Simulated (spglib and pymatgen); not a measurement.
Simulated powder pattern, Co Kα, λ = 1.79026 Å (kinematic, ideal powder, no thermal factors, no anomalous dispersion; the 14 strongest lines at most, above 1 %, up to 2θ = 90°):

| 2θ (°) | I/Imax (%) |
|---|---|
| 21.59 | 23 |
| 26.52 | 11 |
| 34.44 | 100 |
| 37.85 | 56 |
| 49.51 | 6.0 |
| 52.10 | 17 |
| 54.61 | 8.0 |
| 57.03 | 11 |
| 59.40 | 31 |
| 63.96 | 10 |
| 68.36 | 6.9 |
| 70.50 | 9.0 |
| 74.72 | 20 |
| 84.94 | 8.8 |

Pick the candidate that matches the pattern.
A. Si2Mo, I4/mmm (No. 139), a = b = 3.2043 Å, c = 7.8162 Å, α = β = γ = 90.00°
B. BaSi2, P4₃32 (No. 212), a = b = c = 6.7602 Å, α = β = γ = 90.00°
C. SiC, F-43m (No. 216), a = b = c = 4.3540 Å, α = β = γ = 90.00°
D. Ba2Si, Pnma (No. 62), a = 8.5292 Å, b = 5.4252 Å, c = 10.1637 Å, α = β = γ = 90.00°

B, BaSi2, P4₃32 (No. 212), a = b = c = 6.7602 Å, α = β = γ = 90.00°

Other candidates: Si2Mo, DFT-relaxed, Materials Project mp-2592; SiC, DFT-relaxed, Materials Project mp-8062; Ba2Si, DFT-relaxed, Materials Project mp-9905.

Coordinates from mp-7275 of the Materials Project (computed, not measured). By spglib and pymatgen, symprec 0.01 Å.
